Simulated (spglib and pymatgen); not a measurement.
## MgTeH$_{12}$O$_{9}$: a form to analyse

```yaml
crystal:
  lattice:
    - [4.52374, 2.61179, 3.01147]
    - [-4.52374, 2.61179, 3.01147]
    - [0.00000, -5.22357, 3.01147]
  atoms:
    - { symbol: Mg, position: [0.99350, 0.99350, 0.99350] }
    - { symbol: Te, position: [0.46170, 0.46170, 0.46170] }
    - { symbol: H, position: [0.18570, 0.61540, 0.82640] }
    - { symbol: H, position: [0.82640, 0.18570, 0.61540] }
    - { symbol: H, position: [0.61540, 0.82640, 0.18570] }
    - { symbol: H, position: [0.92710, 0.57890, 0.72000] }
    - { symbol: H, position: [0.72000, 0.92710, 0.57890] }
    - { symbol: H, position: [0.57890, 0.72000, 0.92710] }
    - { symbol: H, position: [0.87260, 0.36190, 0.26280] }
    - { symbol: H, position: [0.26280, 0.87260, 0.36190] }
    - { symbol: H, position: [0.36190, 0.26280, 0.87260] }
    - { symbol: H, position: [0.96250, 0.45210, 0.04280] }
    - { symbol: H, position: [0.04280, 0.96250, 0.45210] }
    - { symbol: H, position: [0.45210, 0.04280, 0.96250] }
    - { symbol: O, position: [0.03490, 0.65700, 0.85880] }
    - { symbol: O, position: [0.85880, 0.03490, 0.65700] }
    - { symbol: O, position: [0.65700, 0.85880, 0.03490] }
    - { symbol: O, position: [0.93710, 0.31740, 0.12040] }
    - { symbol: O, position: [0.12040, 0.93710, 0.31740] }
    - { symbol: O, position: [0.31740, 0.12040, 0.93710] }
    - { symbol: O, position: [0.76950, 0.41760, 0.50580] }
    - { symbol: O, position: [0.50580, 0.76950, 0.41760] }
    - { symbol: O, position: [0.41760, 0.50580, 0.76950] }
```

Compute the reciprocal basis b1, b2, b3 (a_i·b_j = 2π δ_ij).

rows in 1/Å:
```
 0.6945   0.4010   0.6955
-0.6945   0.4010   0.6955
 0.0000  -0.8019   0.6955
```

Zone volume 1.162 Å⁻³.

Reduce the Γ-centred 6×6×6 Monkhorst–Pack mesh by symmetry and time reversal: how many points are left?

40 of 216.

Coordinates from mp-23888 of the Materials Project (computed, not measured). (spglib and pymatgen; tolerance 0.01 Å.)
